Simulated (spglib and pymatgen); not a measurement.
**KNbF6 in P4₂/mcm**

Space group P4₂/mcm (No. 132); a = 5.265 Å, b = 5.265 Å, c = 9.620 Å, α = 90.00°, β = 90.00°, γ = 90.00°

| atom | site | symmetry | x | y | z |
|---|---|---|---|---|---|
| K | 2d | -42m | 0.5000 | 0.5000 | 0.2500 |
| Nb | 2a | m.mm | 0.0000 | 0.0000 | 0.0000 |
| F | 8o | ..m | 0.1840 | 0.1840 | 0.1407 |
| F | 4j | m.2m | 0.2605 | 0.2605 | 0.5000 |

Task: Describe the stacking of atomic layers parallel to (100) and the surface mesh of an ideal cut.

Result: Surface mesh 5.265 Å × 9.620 Å, angle 90.0°, area 50.65 Å². The stacking repeats (up to a lateral shift) every 5.265 Å. Layers (atoms within 0.1 Å grouped), per mesh:

```csv
layer,height (Å),atoms,formal charge,gap to next (Å)
1,0.00,F2,-2,0.40
2,0.40,F4,-4,0.97
3,1.37,Nb2,+10,0.97
4,2.34,F4,-4,0.40
5,2.74,F2,-2,1.26
6,4.00,K2,+2,1.26
```

With formal charges K +1, Nb +5, F -1: every repeat unit of whole layers carries a dipole, Tasker type III (polar); the ideal cut needs charge compensation.

The structure is the DFT-relaxed one (GGA, GGA+U or r2SCAN) of Materials Project entry mp-7571. Worked out with spglib and pymatgen to 0.01 Å.
